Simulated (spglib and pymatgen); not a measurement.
Space group C2/c (No. 15); a = 5.684 Å, b = 15.563 Å, c = 6.387 Å, α = γ = 90.00°, β = 113.97°

| atom | site | symmetry | x | y | z |
|---|---|---|---|---|---|
| Ca | 4e | 2 | 0.0000 | 0.1761 | 0.7500 |
| H | 8f | 1 | 0.0012 | 0.5906 | 0.0139 |
| H | 8f | 1 | 0.2040 | 0.4845 | 0.0093 |
| S | 4e | 2 | 0.0000 | 0.1703 | 0.2500 |
| O | 8f | 1 | 0.1834 | 0.4248 | 0.0466 |
| O | 8f | 1 | 0.1521 | 0.2257 | 0.1592 |
| O | 8f | 1 | 0.1731 | 0.1166 | 0.4458 |

Q: Decompose the zone-centre vibrations into irreducible representations and say which are IR or Raman active.

A: Point group 2/m, 24 atoms in the primitive cell, 72 modes. Γ = 17Ag + 19Bg + 17Au + 19Bu. Acoustic: Au + 2Bu. IR active: 16Au + 17Bu. Raman active: 17Ag + 19Bg. Silent: none. (Labels as in phonopy's character tables, standard setting.)

Structure: Materials Project mp-753183, relaxed with DFT. Analysis: spglib and pymatgen, 0.01 Å.
